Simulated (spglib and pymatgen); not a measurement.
Space group Cmcm (No. 63); a = 4.4337 Å, b = 10.1728 Å, c = 7.7770 Å, α = β = γ = 90.00°

```json
[
 {"atom": "Gd", "site": "4c", "symmetry": "m2m", "x": "0.0000", "y": "0.0668", "z": "0.7500"},
 {"atom": "In", "site": "8f", "symmetry": "m..", "x": "0.0000", "y": "0.6449", "z": "0.0510"},
 {"atom": "Rh", "site": "4c", "symmetry": "m2m", "x": "0.0000", "y": "0.2123", "z": "0.2500"}
]
```

Problem. Describe the stacking of atomic layers parallel to (010) and the surface mesh of an ideal cut.

Solution. Surface mesh 4.434 Å × 7.777 Å, angle 90.0°, area 34.48 Å². The stacking repeats (up to a lateral shift) every 5.086 Å. Layers (atoms within 0.1 Å grouped), per mesh:

```tsv
layer	height (Å)	atoms	gap to next (Å)
1	0.00	Gd	0.79
2	0.79	In2	0.69
3	1.48	Rh	0.77
4	2.25	Rh	0.69
5	2.93	In2	0.79
6	3.73	Gd	1.36
```

The structure is the DFT-relaxed one (GGA, GGA+U or r2SCAN) of Materials Project entry mp-20444. Worked out with spglib and pymatgen to 0.01 Å.
